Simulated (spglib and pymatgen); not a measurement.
Simulated powder pattern, Co Kα, λ = 1.79026 Å (kinematic, ideal powder, no thermal factors, no anomalous dispersion; the 14 strongest lines at most, above 1 %, up to 2θ = 90°):

| 2θ (°) | I/Imax (%) |
|---|---|
| 18.36 | 42 |
| 18.46 | 36 |
| 18.58 | 42 |
| 30.32 | 34 |
| 30.51 | 36 |
| 35.39 | 99 |
| 35.45 | 100 |
| 35.62 | 63 |
| 36.03 | 42 |
| 36.04 | 41 |
| 37.21 | 35 |
| 49.62 | 33 |
| 56.89 | 53 |
| 62.18 | 47 |

### Question
Which structure gives this pattern?
(A) K2NaPdF6, Fm-3m (No. 225), a = b = c = 8.6059 Å, α = β = γ = 90.00°
(B) K2NaAl3F12, P2₁/m (No. 11), a = 6.8450 Å, b = 6.9338 Å, c = 9.5525 Å, α = γ = 90.00°, β = 90.38°
(C) NaAlCdF6, Pnma (No. 62), a = 12.6962 Å, b = 3.6991 Å, c = 10.1156 Å, α = β = γ = 90.00°
(D) KNaSiF6, Pnma (No. 62), a = 9.5208 Å, b = 5.5464 Å, c = 9.8992 Å, α = β = γ = 90.00°

### Answer
B, K2NaAl3F12, P2₁/m (No. 11), a = 6.8450 Å, b = 6.9338 Å, c = 9.5525 Å, α = γ = 90.00°, β = 90.38°

Other candidates: KNaSiF6, DFT-relaxed, Materials Project mp-556934; K2NaPdF6, DFT-relaxed, Materials Project mp-1111627; NaAlCdF6, DFT-relaxed, Materials Project mp-555048.

The structure is the DFT-relaxed one (GGA, GGA+U or r2SCAN) of Materials Project entry mp-560176. Analysis: spglib and pymatgen, 0.01 Å.
